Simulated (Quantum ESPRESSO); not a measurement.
Cs2KInCl6, space group Fm-3m (No. 225):

```yaml
crystal:
  lattice:
    - [0.00000, 5.57812, 5.57812]
    - [5.57812, 0.00000, 5.57812]
    - [5.57812, 5.57812, 0.00000]
  atoms:
    - { symbol: K, position: [0.50000, 0.50000, 0.50000] }
    - { symbol: Cs, position: [0.75000, 0.75000, 0.75000] }
    - { symbol: Cs, position: [0.25000, 0.25000, 0.25000] }
    - { symbol: In, position: [0.00000, 0.00000, 0.00000] }
    - { symbol: Cl, position: [0.77143, 0.22857, 0.22857] }
    - { symbol: Cl, position: [0.22857, 0.77143, 0.77143] }
    - { symbol: Cl, position: [0.22857, 0.77143, 0.22857] }
    - { symbol: Cl, position: [0.77143, 0.22857, 0.77143] }
    - { symbol: Cl, position: [0.22857, 0.22857, 0.77143] }
    - { symbol: Cl, position: [0.77143, 0.77143, 0.22857] }
```
The cell comes from the Materials Project (a computed structure). It is Cs2KInCl6 in Fm-3m; whether this form has been observed was not checked. Stability against distortions was not tested.

| site | Wyckoff letter | site symmetry |
|---|---|---|
| K | b | m-3m |
| Cs | c | -43m |
| In | a | m-3m |
| Cl | e | 4mm |

Cores are frozen. Against all-electron runs on small test molecules, this scheme's |Vzz| missed by −3 to −9 % on Cl.

Q: Where does symmetry force the field gradient to vanish or to be axial, and what does the PAW reconstruction of the field gradient on a scalar-relativistic PBE ground state (a modified build of Quantum ESPRESSO, JTH datasets) give?

A: 
| site | by symmetry | Vzz (a.u.) | η_Q |
|---|---|---|---|
| K | vanishes (cubic site) | 0 | – |
| Cs | vanishes (cubic site) | 0 | – |
| In | vanishes (cubic site) | 0 | – |
| Cl | axial, η = 0 (an axis of order 3 or more) | 1.194 | 0.00 |
